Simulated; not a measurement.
Members of the series SiXY, Y = methyl; each row names its spin state. All species are isolated molecules in the gas phase. One relaxed conformer stands for each flexible species; it need not be the lowest. Strings in code marks are SMILES.

Quantity: adiabatic spin-state energy, in kcal/mol. HF references are unrestricted for open shells and restricted for singlets. The restricted reference of `C[Si]C`, `C[Si]O`, `C[Si][SiH3]`, `B[Si]C` and `C[SiH]` is unstable towards unrestricted orbitals.

A: `B[Si]C`: multiplicity 3 minus multiplicity 1
B: `C[Si]C`: multiplicity 3 minus multiplicity 1
C: `C[Si][SiH3]`: multiplicity 3 minus multiplicity 1
D: `C[Si]N`: multiplicity 3 minus multiplicity 1
E: `C[Si]O`: multiplicity 3 minus multiplicity 1
F: `C[SiH]`: multiplicity 3 minus multiplicity 1

Question: Order them by adiabatic spin-state energy (lowest first) at the level frozen-core CCSD(T)/cc-pVDZ // B3LYP-D3(BJ)/def2-TZVP.

Answer: A (6.21 kcal/mol), C (13.5 kcal/mol), F (21.2 kcal/mol), B (24.4 kcal/mol), E (42.2 kcal/mol), D (43.0 kcal/mol)
